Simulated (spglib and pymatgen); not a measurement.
Space group P6/mmm (No. 191); a = b = 5.0229 Å, c = 2.9285 Å, α = β = 90.00°, γ = 120.00°

```json
[
 {"atom": "Dy", "site": "1a", "symmetry": "6/mmm", "x": "0.0000", "y": "0.0000", "z": "0.0000"},
 {"atom": "Co", "site": "3g", "symmetry": "mmm", "x": "0.5000", "y": "0.5000", "z": "0.5000"},
 {"atom": "B", "site": "2c", "symmetry": "-6m2", "x": "0.3333", "y": "0.6667", "z": "0.0000"}
]
```

Question: Which lines does a powder of this crystal give with Cu Kα radiation (λ = 1.54184 Å)?

Answer: Simulated powder pattern, Cu Kα, λ = 1.54184 Å (kinematic, ideal powder, no thermal factors, no anomalous dispersion; the 30 strongest lines at most, above 1 %, up to 2θ = 90°):

```json
[
 {"2θ (°)": "20.42", "d (Å)": "4.350", "I/Imax (%)": "36", "hkl": "(1 0 -1 0)"},
 {"2θ (°)": "35.75", "d (Å)": "2.511", "I/Imax (%)": "16", "hkl": "(1 1 -2 0)"},
 {"2θ (°)": "37.01", "d (Å)": "2.429", "I/Imax (%)": "100", "hkl": "(1 0 -1 1)"},
 {"2θ (°)": "41.52", "d (Å)": "2.175", "I/Imax (%)": "89", "hkl": "(2 0 -2 0)"},
 {"2θ (°)": "47.70", "d (Å)": "1.906", "I/Imax (%)": "59", "hkl": "(1 1 -2 1)"},
 {"2θ (°)": "55.92", "d (Å)": "1.644", "I/Imax (%)": "6.0", "hkl": "(2 1 -3 0)"},
 {"2θ (°)": "63.54", "d (Å)": "1.464", "I/Imax (%)": "9.0", "hkl": "(0002)"},
 {"2θ (°)": "64.24", "d (Å)": "1.450", "I/Imax (%)": "2.9", "hkl": "(3 0 -3 0)"},
 {"2θ (°)": "65.06", "d (Å)": "1.434", "I/Imax (%)": "38", "hkl": "(2 1 -3 1)"},
 {"2θ (°)": "67.49", "d (Å)": "1.388", "I/Imax (%)": "3.5", "hkl": "(1 0 -1 2)"},
 {"2θ (°)": "72.78", "d (Å)": "1.299", "I/Imax (%)": "16", "hkl": "(3 0 -3 1)"},
 {"2θ (°)": "75.10", "d (Å)": "1.265", "I/Imax (%)": "3.8", "hkl": "(1 1 -2 2)"},
 {"2θ (°)": "75.75", "d (Å)": "1.256", "I/Imax (%)": "16", "hkl": "(2 2 -4 0)"},
 {"2θ (°)": "78.79", "d (Å)": "1.215", "I/Imax (%)": "25", "hkl": "(2 0 -2 2)"},
 {"2θ (°)": "79.43", "d (Å)": "1.206", "I/Imax (%)": "2.3", "hkl": "(3 1 -4 0)"},
 {"2θ (°)": "87.43", "d (Å)": "1.116", "I/Imax (%)": "17", "hkl": "(3 1 -4 1)"},
 {"2θ (°)": "89.66", "d (Å)": "1.093", "I/Imax (%)": "3.7", "hkl": "(2 1 -3 2)"}
]
```

Coordinates from mp-20193 of the Materials Project (computed, not measured). By spglib and pymatgen, symprec 0.01 Å.
